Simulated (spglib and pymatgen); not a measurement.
```yaml
crystal:
  lattice:
    - [0.00000, 5.21315, 5.21315]
    - [5.21315, 0.00000, 5.21315]
    - [5.21315, 5.21315, 0.00000]
  atoms:
    - { symbol: K, position: [0.25000, 0.25000, 0.25000] }
    - { symbol: K, position: [0.75000, 0.75000, 0.75000] }
    - { symbol: Tc, position: [0.00000, 0.00000, 0.00000] }
    - { symbol: Br, position: [0.75849, 0.24151, 0.24151] }
    - { symbol: Br, position: [0.24151, 0.75849, 0.75849] }
    - { symbol: Br, position: [0.24151, 0.75849, 0.24151] }
    - { symbol: Br, position: [0.75849, 0.24151, 0.75849] }
    - { symbol: Br, position: [0.24151, 0.24151, 0.75849] }
    - { symbol: Br, position: [0.75849, 0.75849, 0.24151] }
```

Q: Convert this structure to an XYZ file.

A: 
```xyz
9
Lattice="0.0000 5.2131 5.2131 5.2131 0.0000 5.2131 5.2131 5.2131 0.0000" Properties=species:S:1:pos:R:3 pbc="T T T"
K      2.6066     2.6066     2.6066
K      7.8197     7.8197     7.8197
Tc     0.0000     0.0000     0.0000
Br     2.5181     5.2132     5.2132
Br     7.9082     5.2131     5.2131
Br     5.2131     2.5181     5.2131
Br     5.2131     7.9082     5.2131
Br     5.2131     5.2131     2.5181
Br     5.2131     5.2131     7.9082
```

Structure: Materials Project mp-1206472, relaxed with DFT. By spglib and pymatgen, symprec 0.01 Å.
